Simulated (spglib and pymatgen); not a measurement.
```cif
data_Se32
_chemical_formula_sum 'Se32'
_space_group_name_H-M_alt 'P 1'
_space_group_IT_number 1
_cell_length_a 9.26334
_cell_length_b 9.58286
_cell_length_c 14.96442
_cell_angle_alpha 90.000
_cell_angle_beta 127.684
_cell_angle_gamma 90.000
loop_
_space_group_symop_operation_xyz
  'x, y, z'
loop_
_atom_site_label
_atom_site_type_symbol
_atom_site_fract_x
_atom_site_fract_y
_atom_site_fract_z
_atom_site_occupancy
Se1 Se 0.07950 0.51140 0.76170 1
Se2 Se 0.92050 0.48860 0.23830 1
Se3 Se 0.92050 0.01140 0.73830 1
Se4 Se 0.07950 0.98860 0.26170 1
Se5 Se 0.06300 0.34370 0.64180 1
Se6 Se 0.93700 0.65630 0.35820 1
Se7 Se 0.93700 0.84370 0.85820 1
Se8 Se 0.06300 0.15630 0.14180 1
Se9 Se 0.78060 0.36470 0.46300 1
Se10 Se 0.21940 0.63530 0.53700 1
Se11 Se 0.21940 0.86470 0.03700 1
Se12 Se 0.78060 0.13530 0.96300 1
Se13 Se 0.58270 0.19390 0.44670 1
Se14 Se 0.41730 0.80610 0.55330 1
Se15 Se 0.41730 0.69390 0.05330 1
Se16 Se 0.58270 0.30610 0.94670 1
Se17 Se 0.39760 0.30930 0.48030 1
Se18 Se 0.60240 0.69070 0.51970 1
Se19 Se 0.60240 0.80930 0.01970 1
Se20 Se 0.39760 0.19070 0.98030 1
Se21 Se 0.51570 0.27090 0.66770 1
Se22 Se 0.48430 0.72910 0.33230 1
Se23 Se 0.48430 0.77090 0.83230 1
Se24 Se 0.51570 0.22910 0.16770 1
Se25 Se 0.68930 0.46880 0.77060 1
Se26 Se 0.31070 0.53120 0.22940 1
Se27 Se 0.31070 0.96880 0.72940 1
Se28 Se 0.68930 0.03120 0.27060 1
Se29 Se 0.99320 0.40330 0.86270 1
Se30 Se 0.00680 0.59670 0.13730 1
Se31 Se 0.00680 0.90330 0.63730 1
Se32 Se 0.99320 0.09670 0.36270 1
```

Problem. Determine the space group and list the independent atoms.

Solution. Monoclinic, point group 2/m, Pearson symbol mP32; the primitive cell holds 32 atoms. Sites, in one of the equivalent choices of origin:

Space group P2₁/c (No. 14); a = 9.2633 Å, b = 9.5829 Å, c = 14.9644 Å, α = 90.00°, β = 127.68°, γ = 90.00°

```tsv
atom	site	symmetry	x	y	z
Se	4e	1	0.0795	0.9886	0.2617
Se	4e	1	0.0630	0.1563	0.1418
Se	4e	1	0.2194	0.8647	0.0370
Se	4e	1	0.4173	0.6939	0.0533
Se	4e	1	0.3976	0.3093	0.4803
Se	4e	1	0.5157	0.2291	0.1677
Se	4e	1	0.6893	0.0312	0.2706
Se	4e	1	0.0068	0.5967	0.1373
```

Coordinates from mp-542461 of the Materials Project (computed, not measured). (spglib and pymatgen; tolerance 0.01 Å.)
